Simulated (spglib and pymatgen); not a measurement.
```cif
data_Dy3Pd3Tl3
_chemical_formula_sum 'Dy3 Tl3 Pd3'
_space_group_name_H-M_alt 'P-62m'
_space_group_IT_number 189
_space_group_name_Hall 'P -6 -2'
_cell_length_a 7.78759
_cell_length_b 7.78759
_cell_length_c 3.77354
_cell_angle_alpha 90.000
_cell_angle_beta 90.000
_cell_angle_gamma 120.000
loop_
_atom_site_label
_atom_site_type_symbol
_atom_site_symmetry_multiplicity
_atom_site_Wyckoff_symbol
_atom_site_fract_x
_atom_site_fract_y
_atom_site_fract_z
_atom_site_occupancy
Dy1 Dy 3 g 0.40238 0.40238 0.50000 1
Tl1 Tl 3 f 0.00000 0.26792 0.00000 1
Pd1 Pd 2 c 0.33333 0.66667 0.00000 1
Pd2 Pd 1 b 0.00000 0.00000 0.50000 1
```

Question: Decompose the zone-centre vibrations into irreducible representations and say which are IR or Raman active.

Answer: Point group -6m2, 9 atoms in the primitive cell, 27 modes. Γ = 2A1' + 2A2' + 7E' + A1'' + 4A2'' + 2E''. Acoustic: E' + A2''. IR active: 6E' + 3A2''. Raman active: 2A1' + 6E' + 2E''. Silent: 2A2' + A1''. (Labels as in phonopy's character tables, standard setting.)

Coordinates from mp-11373 of the Materials Project (computed, not measured). Worked out with spglib and pymatgen to 0.01 Å.
